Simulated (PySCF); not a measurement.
Gas-phase reaction: 2 H2S + C2H3 (vinyl) → (CH3)2S + SH

Computed with PySCF and rigid-rotor harmonic-oscillator thermochemistry at 1 bar. † marks an energy on the PBE0/def2-TZVP geometry and frequencies; other levels use their own. 6-31G* has spherical d functions here. Open shells (unrestricted): C2H3 (vinyl) (multiplicity 2), SH (multiplicity 2, electronic degeneracy 4); the rest are closed-shell singlets. Spin-orbit splitting is ignored; it lowers the true energy and changes the entropy of SH. B3LYP is the form with VWN-RPA correlation. The harmonic model lacks anharmonicity and excited electronic states, which grow with temperature; levels with a mode under 35 cm⁻¹ are left out. Internal rotation in (CH3)2S is treated as a harmonic vibration of one conformer, which makes the entropy rough.

```json
[
 {"level": "B3LYP/6-31G*", "ΔE electronic, kJ": "-216", "ΔH°(298 K), kJ": "-182", "ΔS°(298 K), J/K": "-163", "ΔG°(600 K), kJ": "-83"},
 {"level": "M06-2X/def2-TZVP†", "ΔE electronic, kJ": "-194", "ΔH°(298 K), kJ": "-161", "ΔS°(298 K), J/K": "-164", "ΔG°(600 K), kJ": "-62"},
 {"level": "PBE/def2-SVP", "ΔE electronic, kJ": "-186", "ΔH°(298 K), kJ": "-154", "ΔS°(298 K), J/K": "-164", "ΔG°(600 K), kJ": "-55"},
 {"level": "PBE/def2-TZVP†", "ΔE electronic, kJ": "-181", "ΔH°(298 K), kJ": "-148", "ΔS°(298 K), J/K": "-164", "ΔG°(600 K), kJ": "-49"},
 {"level": "PBE0/def2-SVP†", "ΔE electronic, kJ": "-198", "ΔH°(298 K), kJ": "-165", "ΔS°(298 K), J/K": "-164", "ΔG°(600 K), kJ": "-66"},
 {"level": "r2SCAN/def2-TZVP†", "ΔE electronic, kJ": "-181", "ΔH°(298 K), kJ": "-148", "ΔS°(298 K), J/K": "-164", "ΔG°(600 K), kJ": "-49"},
 {"level": "LDA/def2-TZVP†", "ΔE electronic, kJ": "-209", "ΔH°(298 K), kJ": "-177", "ΔS°(298 K), J/K": "-164", "ΔG°(600 K), kJ": "-78"},
 {"level": "ωB97M-V/def2-TZVP†", "ΔE electronic, kJ": "-189", "ΔH°(298 K), kJ": "-156", "ΔS°(298 K), J/K": "-164", "ΔG°(600 K), kJ": "-57"}
]
```
ΔH° is lowest at B3LYP/6-31G* and highest at r2SCAN/def2-TZVP†. No reference value is set beside these.
